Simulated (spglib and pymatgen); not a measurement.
The cell below is in an arbitrary setting: basis, origin, orientation and order of atoms are not standard.

```xyz
10
Lattice="3.5562 8.2219 -2.3490 2.5825 -5.1265 -3.8558 -8.2363 2.7699 3.2022" Properties=species:S:1:pos:R:3 pbc="T T T"
Cl    -3.5815    -2.6239    -1.3527
Cl    -1.5169     0.3448    -0.8869
Cl    -3.8625     5.8324    -0.3825
Cl     1.0473     2.5988    -2.1663
Cl    -0.2549    -2.1602    -2.7710
Cl     2.3093     0.0937    -4.0505
K     -4.8666    -0.0856     0.6125
K     -2.5773     3.2941    -2.3477
V      0.3961     0.2193    -2.4686
V     -5.0133     4.1675     1.0603
```

Q: Find the space group, the conventional cell and the occupied Wyckoff positions.

A: Hexagonal, point group 6/mmm, Pearson symbol hP10; the primitive cell holds 10 atoms. Sites, in one of the equivalent choices of origin:

Space group P6₃/mmc (No. 194); a = b = 6.915 Å, c = 6.160 Å, α = β = 90.00°, γ = 120.00°

| atom | site | symmetry | x | y | z |
|---|---|---|---|---|---|
| K | 2d | -6m2 | 0.6667 | 0.3333 | 0.2500 |
| V | 2a | -3m. | 0.0000 | 0.0000 | 0.0000 |
| Cl | 6h | mm2 | 0.1629 | 0.3258 | 0.2500 |

The structure is the DFT-relaxed one (GGA, GGA+U or r2SCAN) of Materials Project entry mp-1205604. Analysis: spglib and pymatgen, 0.01 Å.
